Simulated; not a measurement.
Defect: Cs vacancy in Cs2GeSe3 (C2/m), charge state -1. All values below come from PBE, PAW (plane waves to 420 eV).

Settings: 48 host sites, the relaxed PBE lattice, the Γ point alone, smearing 0.01 eV, spin-restricted, no image-charge correction. Energies are static. Spin-orbit coupling is left out. The charge state is imposed; whether it is stable for some Fermi level was not computed. Forms of the defect that were not tried may lie lower. The start lies 0.044 eV above the lowest site run (PBE).

One image of a converged migration path:

```xyz
47
Lattice="14.7379 0.0000 -0.1063 0.0000 15.0982 0.0000 -6.1324 0.0000 8.8099" Properties=species:S:1:pos:R:3 pbc="T T T"
Cs    12.6592    11.2663     1.0684
Cs    -7.3606     3.3582     9.3873
Cs    -4.1120    11.3865     7.6499
Cs     8.6502     3.7953     2.5154
Cs     8.2288    11.3070     2.7810
Cs    -0.1919     3.7992     6.1335
Cs     0.3065    11.3099     5.9445
Ge    11.0942    -0.0490     2.7138
Ge    11.0781     7.5753     2.7289
Ge    -2.5565     0.0096     6.0035
Ge    -2.4959     7.6215     5.9973
Se    12.5224    -0.1579     0.8799
Se    12.4557     7.5303     0.8616
Se    -3.9597     0.0075     7.8397
Se    -3.8490     7.7289     7.8679
Se     8.7997    -0.0567     2.2248
Se     8.7689     7.6142     2.2999
Se    -0.2479    -0.0153     6.4387
Se    -0.1790     7.5982     6.3894
Se    -3.0966     1.7793     4.3581
Se    -3.0619     9.4175     4.3777
Se    -3.1276     5.8079     4.4546
Se    -3.1247    13.2635     4.4443
Cs     5.2224     0.0930     1.1568
Cs     5.2691     7.5157     1.1536
Cs     3.3218     0.0452     7.5245
Cs     3.3084     7.4767     7.5589
Cs     0.9086     0.0274     2.9938
Cs     0.8147     7.4551     2.8595
Cs     7.7628     0.0408     5.6836
Cs     7.8485     7.4082     5.8393
Ge     3.7125     3.7929     2.8486
Ge     3.6530    11.3419     2.7993
Ge     5.0325     3.7707     5.8316
Ge     4.8948    11.3247     5.9174
Se     5.1350     3.8068     1.0212
Se     5.0485    11.3648     0.9464
Se     3.7970     3.7356     7.7947
Se     3.4985    11.3260     7.7702
Se     1.3986     3.7835     2.6738
Se     1.3469    11.3485     2.4157
Se     7.3625     3.7520     5.9092
Se     7.1981    11.3135     6.3057
Se     4.3091     5.6317     4.3972
Se     4.2832    13.1497     4.3636
Se     4.3086     1.9309     4.3628
Se     4.2677     9.5272     4.3479
```
Cell charge -1.

Question: Which atoms (counted from 1) feel the largest forces?

Answer: 
```json
[
 {"atom": "2", "element": "Cs", "Fx": "-0.22", "Fy": "0.13", "Fz (eV/Å)": "0.11"},
 {"atom": "40", "element": "Se", "Fx": "0.02", "Fy": "-0.01", "Fz (eV/Å)": "-0.05"},
 {"atom": "42", "element": "Se", "Fx": "0.01", "Fy": "-0.01", "Fz (eV/Å)": "0.04"}
]
```
